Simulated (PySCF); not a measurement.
BH3Na, SMILES [Na][BH3-], charge -1. Geometry optimised at PBE-D3(BJ)/def2-TZVPD.

Level of theory: PBE-D3(BJ)/def2-TZVPD (PySCF).

Harmonic wavenumbers (cm⁻¹): 164, 286, 286, 709, 1099, 1099, 2405, 2509, 2509. Rotational constants (GHz): 114.1, 7.600, 7.600; symmetry number 3.

Task: Work out the zero-point energy and the ideal-gas rigid-rotor harmonic-oscillator thermochemistry at 298.15 K and 1 atm.

Result: ZPE = ½ Σ hcν = ½ × 11065 cm⁻¹ = 15.82 kcal/mol. H − E(el) = 19.23 kcal/mol. Entropy in cal/(mol K): translation 36.74, rotation 19.23, vibration 5.93, total 61.90. G − E(el) = 0.77 kcal/mol. Cp = 14.62 cal/(mol K).
